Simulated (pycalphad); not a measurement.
Source of the numbers: pycalphad with the COST 507 light-alloy database (1999); pressure 1 atm. These are 1990s assessments: newer ones move some temperatures and phases.

**Sn-0.5936Al (wt.%): equilibrium cooling sequence**

```
T (°C)     phases above     phases below
------  ---------------  ---------------
250.5            LIQUID  FCC_A1 + LIQUID
229.2   FCC_A1 + LIQUID  BCT_A5 + FCC_A1
```

Changes were sought between steps of 10 K, so a narrower field can be missed.

FCC_A1 is fcc; BCT_A5 is bct (Sn).
